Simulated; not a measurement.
## Input and output of a self-consistent single point for Li5MnO4 (P1, 20 atoms in the cell) (unnamed code)

Method of the run: PBEsol, default PAW files made with PBE (plane waves; the unnamed code).

This input was run:

Input for the unnamed code:
```yaml
crystal:
  lattice:
    - [4.606920, 0.000000, 0.000000]
    - [0.000000, 4.556480, 4.810320]
    - [0.000000, -4.556480, 4.810320]
  atoms:
    - { symbol: Li, position: [0.499323, 0.536060, 0.945773] }
    - { symbol: Li, position: [0.475018, 0.964072, 0.541263] }
    - { symbol: Li, position: [0.968243, 0.037956, 0.464707] }
    - { symbol: Li, position: [0.027503, 0.451624, 0.031116] }
    - { symbol: Li, position: [0.437802, 0.711341, 0.283946] }
    - { symbol: Li, position: [0.577409, 0.283966, 0.722903] }
    - { symbol: Li, position: [0.059122, 0.203965, 0.773236] }
    - { symbol: Li, position: [0.924637, 0.781988, 0.214080] }
    - { symbol: Li, position: [0.510351, 0.983633, 0.984535] }
    - { symbol: Li, position: [0.018786, 0.488612, 0.483534] }
    - { symbol: Mn, position: [0.009615, 0.755390, 0.750088], spin: 4.0 }
    - { symbol: Mn, position: [0.501974, 0.260440, 0.253940], spin: 4.0 }
    - { symbol: O, position: [0.715065, 0.495929, 0.243851] }
    - { symbol: O, position: [0.293506, 0.252000, 0.489915] }
    - { symbol: O, position: [0.781584, -0.000358, 0.740411] }
    - { symbol: O, position: [0.200530, 0.732581, 0.007237] }
    - { symbol: O, position: [0.139261, 0.770386, 0.492621] }
    - { symbol: O, position: [0.866108, 0.487107, 0.758231] }
    - { symbol: O, position: [0.356586, 0.253515, 0.978437] }
    - { symbol: O, position: [0.637577, 0.981674, 0.272057] }
basis:
  ecutwfc: 420.0 eV
kpoints:
  mp_grid:
    grid: [6, 4, 4]
hamiltonian:
  xc: pbesol
  pseudopotentials:
    kind: paw
magnetization:
  spin_polarized: true
scf:
  occupations:
    method: gaussian
    width: 0.02 eV
output:
  forces: true
  eigenvalues: true
  stress: true
```

Output, abridged:

```
WARN dft: RAYON_NUM_THREADS=1 ignored (pool sized by the plan → 1); use --threads N
Pseudopotentials: kind: paw
Pseudopotential: Li, paw, valence charge 3
Pseudopotential: Mn, paw, valence charge 15
Pseudopotential: O, paw, valence charge 6
Crystal: 20 atoms, lattice volume = 201.950 Å³
Basis set: ecut = 420 eV, 3957 PW (Γ), exchange–correlation on 64×90×90 points (8 copies of the dense FFT grid, shifted against one another)
Bands: 78, of which v1, the nominal top of the filled ones, is band 54 counted from 1 (53 counted from 0)
Symmetry: 1 space group operations
Space group: P1 (ITA 1), of the structure as read, at distance tolerance 5.9e-5 Å
Magnetic group: BNS 1.1 (UNI 1), of the structure as read, at distance tolerance 5.9e-5 Å
k-points: 52 of 96 (time reversal used)
PAW frozen core: Mn, regenerated for the run's functional, and the local potential with it
PAW frozen core: O, regenerated for the run's functional, and the local potential with it
Initial density: superposition of atomic densities (chi_scale 0.1, normalization cell, long waves kept (reshape's long-wave potential 0.08 eV rms))
Starting moments: Σ|m| = 8 μB on 2 of 20 sites
Initial wavefunctions: pseudopotential atomic-orbital guess
Eigensolver: davidson
Functional: x = pbesol(κ = 0.804, μ = 0.12345679012345678), c = pbesol(β = 0.046)
SCF iter   1: F=—  HF=-14271.420727 eV  |F-HF|=—  |Δ(HF+E_count)|=         —  Δρ=6.88e-2 (↑6.88e-2 ↓6.02e-2)  dr2=2.75e1  dr2_m=5.74e-1  M=8.000 μB ∫|m|=8.175 μB  β_m=0.30  ethr=3.10e-3  ⟨swp⟩=6.0  Hψ=31047  notcnv=0  defer=580
Mixer restart at iter 1: flushing history
all-band conjugate gradients solve this SCF's bands
preconditioner: auto → Resta (q_TF=auto, 2.458 Å⁻¹)
spin=Collinear: Resta preconditioning applied to the charge; magnetization (m = ρ↑ − ρ↓) channel mixes plain (no charge-response kernel on spin).
SCF iter   2: F=—  HF=-14270.395356 eV  |F-HF|=—  |Δ(HF+E_count)|=    1.03e0  Δρ=2.75e-2 (↑2.75e-2 ↓2.17e-2)  dr2=3.96e0  dr2_m=3.13e-1  M=8.000 μB ∫|m|=8.152 μB  β_m=0.35  ethr=3.10e-3  ⟨swp⟩=3.0  Hψ=16575  notcnv=0  defer=1678
   [... lines left out ...]
Mixer restart at iter 17: flushing history
SCF iter  18: F=—  HF=-14269.940793 eV  |F-HF|=—  |Δ(HF+E_count)|=         —  Δρ=1.79e-5 (↑1.79e-5 ↓9.33e-6)  dr2=1.17e-6  dr2_m=4.57e-8  M=8.000 μB ∫|m|=8.167 μB  β_m=0.75  ethr=2.34e-9  ⟨swp⟩=3.6  Hψ=22323  notcnv=0  defer=1521
SCF iter  19: F=—  HF=-14269.940793 eV  |F-HF|=—  |Δ(HF+E_count)|=   1.88e-7  Δρ=1.62e-5 (↑1.62e-5 ↓6.34e-6)  dr2=7.58e-7  dr2_m=5.30e-8  M=8.000 μB ∫|m|=8.167 μB  β_m=0.59  ethr=1.08e-9  ⟨swp⟩=2.0  Hψ=14631  notcnv=0  defer=1526
SCF iter  20: F=—  HF=-14269.940793 eV  |F-HF|=—  |Δ(HF+E_count)|=   2.03e-7  Δρ=1.78e-6 (↑1.22e-6 ↓1.78e-6)  dr2=2.91e-8  dr2_m=9.99e-10  M=8.000 μB ∫|m|=8.167 μB  β_m=0.80  ethr=7.02e-10  ⟨swp⟩=2.0  Hψ=12880  notcnv=0  defer=1526
SCF iter  21: F=-14269.940793 eV  HF=-14269.940793 eV  |F-HF|=1.07e-9  |Δ(HF+E_count)|=   1.93e-8  Δρ=7.60e-7 (↑7.60e-7 ↓6.77e-7)  dr2=5.27e-9  dr2_m=4.75e-11  M=8.000 μB ∫|m|=8.167 μB  ethr=2.69e-11  ⟨swp⟩=10.1  Hψ=37120  notcnv=0
SCF 1 converged in 21 iterations: F = -14269.940793 eV  dr2 = 5.27e-9
this state was not tested for a lower state beside it, because too few of the mixer's solves of this state at the end of the SCF gave a reading for the test …
SCF converged after 21 iterations
Magnetization: 8.0000 μB (58.0000 up, 50.0000 down)
Absolute magnetization: 8.1820 μB (∫|ρ↑−ρ↓|, with the PAW one-centre terms)
Spin contamination: 0.0692 ħ² per cell (⟨S²⟩ above its minimum at these occupations)
Per-site moments (μB) at R_I (Å): [(0.00083398490952411, 0.8055429095155778), (0.001835496842813715, 0.7970412687493502), (0.0013631277747328926, 0.8001262218557619), (0.001606817376871274, 0.8074037169968964), (0.0060162650776689735, [...]
Free energy (F): -14269.940793 eV
Harris-Foulkes:  -14269.940793 eV  (|F-HF|=1.07e-9)
Internal energy: -14269.940793 eV  (E = F + TS)
E sigma→0 (E₀):  -14269.940793 eV
Fermi energy:    5.733410 eV
--- Per-component energies (eV) ---
  E_band       = -1670.475776
  E_kinetic    = 2223.381285
  E_local      = -10103.191566  (includes V_loc(G=0)·N_el)
  E_nonlocal   = 548.085969
  E_hartree    = 3917.169179
  E_xc         = -917.713632
  E_vxc        = -1179.778923  (∫ρ·V_xc dr)
  E_paw        = -3954.473046  (= ΣΔE_a)
  E_vpaw       = -993.331510  (= ΣTr[D̂ρ^β])
  E_aug_tail   = 0.019651  (compensation charges beyond the density's cutoff)
  E_ewald      = -5983.840237
  E_core_change = 0.621604  (= ΣΔE_core)
  E_smearing   = -0.000000  (= −TS)
  E_closure    = -0.000000  (closes the sum)
  Σ components = -14269.940793   (vs F -14269.940793, Δ=0.00e0)
--- Forces (eV/Å), atoms counted from 1 ---
  atom   1  Li     0.43894771    -0.03232726     0.12680196
  atom   2  Li    -0.04222808     0.07139317    -0.16525347
  atom   3  Li    -0.06074203     0.32346412    -0.24408686
  atom   4  Li    -0.22723332    -0.08229557     0.08491473
  atom   5  Li    -0.20926246     0.08228325     0.14432643
  atom   6  Li    -0.20845448     0.08943561    -0.25123986
  atom   7  Li     0.45729152     0.04863444     0.47647757
   [... lines left out ...]
  max |Σ_I F_I| component: 2.82e-6 eV/Å
--- Stress (GPa, compression-positive) ---
       -3.268393       0.891577      -0.702319
        0.891583      -4.062786      -0.810445
       -0.702318      -0.810455      -3.600665
  P = ⅓ Tr σ = -3.6439 GPa (-36.439 kbar)
  The stress holds the Pulay correction. Without it, at fixed plane waves, as pw.x and ABINIT print it: P = -4.1646 GPa
--- Band table (eV; the first three rows and the last of 104) ---
  k-point 0 ↑: bands = ["-75.6700", "-75.5857", "-44.6252", "-44.5919", "-44.5266", "-44.5090", "-44.3963", "-44.3150", "-39.1073", "-38.9642", "-38.9211", "-38.8920", "-38.8294", "-38.7670", "-38.7530", "-38.7351", "-38.5485", "-38.5223", [...]
  k-point 1 ↑: bands = ["-75.6700", "-75.5857", "-44.6252", "-44.5919", "-44.5266", "-44.5090", "-44.3963", "-44.3150", "-39.1073", "-38.9642", "-38.9210", "-38.8921", "-38.8293", "-38.7674", "-38.7523", "-38.7354", "-38.5485", "-38.5223", [...]
  k-point 2 ↑: bands = ["-75.6700", "-75.5857", "-44.6252", "-44.5919", "-44.5266", "-44.5090", "-44.3963", "-44.3150", "-39.1072", "-38.9642", "-38.9210", "-38.8922", "-38.8292", "-38.7678", "-38.7517", "-38.7357", "-38.5485", "-38.5223", [...]
  k-point 51 ↓: bands = ["-71.9399", "-71.8486", "-41.2401", "-41.0793", "-41.0739", "-41.0421", "-40.3649", "-40.2728", "-39.1022", "-38.9406", "-38.9001", "-38.8723", "-38.8374", "-38.7702", "-38.7589", "-38.7370", "-38.5439", "-38.5207", [...]
```

The run converged in 21 iterations.

The starting cell comes from a database of computed structures (which also holds hypothetical and non-ambient phases and stackings), without a prior relaxation at this level. Its atoms were displaced at random from the sites of space group no. 41. The magnetic order is the one reached from the typed start; others were not searched systematically. With a pressure of about -4 GPa the cell is away from its equilibrium volume at this level. Forces in this geometry exceed 1 eV/Å. The unnamed code's pressure includes its estimate of the finite-basis (Pulay) stress. Without the estimate this run gives -4.16 GPa.

Cost on one core of a shared machine: roughly 7 min.
